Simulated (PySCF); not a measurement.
Gas-phase reaction: 2 SnH₃Cl + SnCl₄ ⇌ 3 SnCl₂ + 6 H

Computed with PySCF (xtb for GFN2) and rigid-rotor harmonic-oscillator thermochemistry at 1 bar. † marks an energy on the PBE0/def2-TZVP geometry and frequencies; other levels use their own. MP2 freezes the core. Open shells (unrestricted): H (multiplicity 2); the rest are closed-shell singlets. GFN2 has no spin-polarisation term. B3LYP is the form with VWN-RPA correlation. Sn: scalar-relativistic def2 core potential, no spin-orbit coupling. SnH₃Cl: computed as isolated molecules; such fragments, hydroxides, amides, oligomers or adducts are transient or little studied in the gas. MP2 isn't extrapolated to the basis-set limit.

```csv
level,"ΔH°(298 K), kJ"
B3LYP/def2-TZVP†,1123
BLYP/def2-TZVP†,[?]
GFN2-xTB,1039
HF/def2-TZVP†,914
MP2/def2-SVP†,[?]
PBE0/def2-QZVP†,1139
PBE0/def2-TZVP,[?]
ωB97X-V/def2-TZVP†,[?]
```

What belongs in the gaps?


- BLYP/def2-TZVP†, ΔH°(298 K), kJ: 1049
- MP2/def2-SVP†, ΔH°(298 K), kJ: 1135
- PBE0/def2-TZVP, ΔH°(298 K), kJ: 1137
- ωB97X-V/def2-TZVP†, ΔH°(298 K), kJ: 1221
